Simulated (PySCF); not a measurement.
Gas-phase reaction: Ge2H6 + 2 GeCl4 → 2 GeCl3 + 2 GeH3Cl

Computed with PySCF and rigid-rotor harmonic-oscillator thermochemistry at 1 bar. † marks an energy on the PBE0/def2-TZVP geometry and frequencies; other levels use their own. CCSD(T) freezes the core. 6-31G* has spherical d functions here. Open shells (unrestricted): GeCl3 (multiplicity 2); the rest are closed-shell singlets. B3LYP is the form with VWN-RPA correlation. Ge: all electrons, no relativistic terms. GeCl3: computed as isolated molecules; such fragments, hydroxides, amides, oligomers or adducts are transient or little studied in the gas. CCSD(T) isn't extrapolated to the basis-set limit.

| level | ΔH°(298 K), kJ |
|---|---|
| B3LYP/6-31G* | ___ |
| B3LYP/def2-TZVP† | 187 |
| BLYP/def2-TZVP† | 159 |
| CCSD(T)/def2-SVP† | ___ |
| HF/6-31G* | ___ |
| HF/def2-TZVP† | ___ |
| PBE/def2-TZVP† | 201 |
| PBE0/def2-SVP† | 233 |
| LDA/def2-TZVP† | 260 |
| ωB97M-V/def2-TZVP† | 239 |
| ωB97X-V/def2-TZVP† | 253 |

Task: Fill in the missing entries.

Result: 
- B3LYP/6-31G*, ΔH°(298 K), kJ: 179
- CCSD(T)/def2-SVP†, ΔH°(298 K), kJ: 260
- HF/6-31G*, ΔH°(298 K), kJ: 153
- HF/def2-TZVP†, ΔH°(298 K), kJ: 161
